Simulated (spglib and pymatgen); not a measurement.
**NaP5 structure problem**

Space group Pnma (No. 62); a = 10.9934 Å, b = 6.5286 Å, c = 7.0071 Å, α = β = γ = 90.00°

```csv
atom,site,symmetry,x,y,z
Na,4c,.m.,0.4258,0.2500,0.0930
P,8d,1,0.0823,0.0127,0.0922
P,4c,.m.,0.1409,0.2500,0.6331
P,4c,.m.,0.3108,0.2500,0.4797
P,4c,.m.,0.1858,0.2500,0.9349
```

List the spots of the zero-order Laue zone for the beam along [110].

one of each Friedel pair, out to 0.61 1/Å (kinematic intensities, thin crystal, no double diffraction; above 0.5 % of the strongest):

```tsv
hkl	g (1/Å)	d (Å)	I (%)
1 -1 1	0.228	4.381	1.6
1 -1 -1	0.228	4.381	1.6
002	0.285	3.504	100
2 -2 0	0.356	2.807	55
2 -2 1	0.384	2.605	48
2 -2 -1	0.384	2.605	48
2 -2 2	0.457	2.190	13
2 -2 -2	0.457	2.190	13
2 -2 3	0.557	1.795	53
2 -2 -3	0.557	1.795	53
004	0.571	1.752	14
1 -1 4	0.598	1.672	1.3
1 -1 -4	0.598	1.672	1.3
3 -3 2	0.606	1.650	0.9
3 -3 -2	0.606	1.650	0.9
```

Coordinates from mp-31086 of the Materials Project (computed, not measured). Analysis: spglib and pymatgen, 0.01 Å.
